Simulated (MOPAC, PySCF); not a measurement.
Ligand exchange on a metal centre used in film growth or etching (Hf OH-NH2). All species are isolated molecules in the gas phase. One relaxed conformer stands for each flexible species; it need not be the lowest.

Quantity: redistribution energy (mixed species minus the weighted end members), in kcal/mol. Semi-empirical values (MOPAC) are differences of heats of formation.

Level 1: TPSSh-D3(BJ)/def2-TZVP // BP86-D3(BJ)/def2-SVP (PySCF)
Level 2: B3LYP/6-31G* (LANL2DZ on Hf) // BP86-D3(BJ)/def2-SVP (PySCF)
Level 3: SVWN5/6-31G* (LANL2DZ on Hf) // BP86-D3(BJ)/def2-SVP (PySCF)
Level 4: PM6 // BP86-D3(BJ)/def2-SVP (MOPAC)

| species | level 2 | level 3 | level 4 |
|---|---|---|---|
| 3 of 4 OH replaced by NH2: [Hf(OH)(NH2)3] | -1.27 | -1.50 | -4.13 |
| 2 of 4 OH replaced by NH2: [Hf(OH)2(NH2)2] | -1.81 | -1.87 | 2.21 |

**Question.** What does level 1 give for each?

**Answer.** 
- 3 of 4 OH replaced by NH2: [Hf(OH)(NH2)3]: -0.88
- 2 of 4 OH replaced by NH2: [Hf(OH)2(NH2)2]: -0.75
